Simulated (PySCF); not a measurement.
Gas-phase reaction: 4 Al(CH3)Cl2 = 4 AlCl2 + 4 H + C4H8 (trans-2-butene)

Method: PySCF energies plus ideal-gas RRHO corrections (1 bar). † marks an energy on the PBE0/def2-TZVP geometry and frequencies; other levels use their own. CCSD(T) freezes the core. Open shells (unrestricted): AlCl2 (multiplicity 2), H (multiplicity 2); the rest are closed-shell singlets. B3LYP is the form with VWN-RPA correlation. Al(CH3)Cl2: computed as isolated molecules; such fragments, hydroxides, amides, oligomers or adducts are transient or little studied in the gas. CCSD(T) isn't extrapolated to the basis-set limit.

| level | ΔH°(298 K), kJ |
|---|---|
| B3LYP/def2-TZVP† | 1625 |
| CCSD(T)/def2-SVP† | ___ |
| M06-2X/def2-TZVP† | 1628 |
| PBE0/def2-SVP† | ___ |
| PBE0/def2-TZVP | 1596 |
| LDA/def2-TZVP† | ___ |
| ωB97M-V/def2-TZVP† | 1703 |

Q: Some entries are withheld; supply them.

A: 
- CCSD(T)/def2-SVP†, ΔH°(298 K), kJ: 1604
- PBE0/def2-SVP†, ΔH°(298 K), kJ: 1607
- LDA/def2-TZVP†, ΔH°(298 K), kJ: 1731
